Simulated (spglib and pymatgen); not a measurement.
Dy5P12Ir19: a form to analyse

Dy$_{5}$P$_{12}$Ir$_{19}$: hexagonal, a = 12.6392 Å, b = 12.6392 Å, c = 3.9628 Å, α = 90.00°, β = 90.00°, γ = 120.00°.

**Question.** Give the spacings of the planes (101) and (100) and the angle between them.

**Answer.** d(101) = 3.726 Å, d(100) = 10.946 Å, angle between normals 70.1°; both lie in the zone [010].

**Question.** Give the spacings of the planes (-1 0 1) and (0 3 -1) and the angle between them.

**Answer.** d(-1 0 1) = 3.726 Å, d(0 3 -1) = 2.684 Å, angle between normals 139.7°; both lie in the zone [-3 -1 -3].

**Question.** Give the spacings of the planes (221) and (3 -2 1) and the angle between them.

**Answer.** d(221) = 2.471 Å, d(3 -2 1) = 2.862 Å, angle between normals 51.2°; both lie in the zone [4 1 -10].

Structure: Materials Project mp-1225469, relaxed with DFT. Worked out with spglib and pymatgen to 0.01 Å.
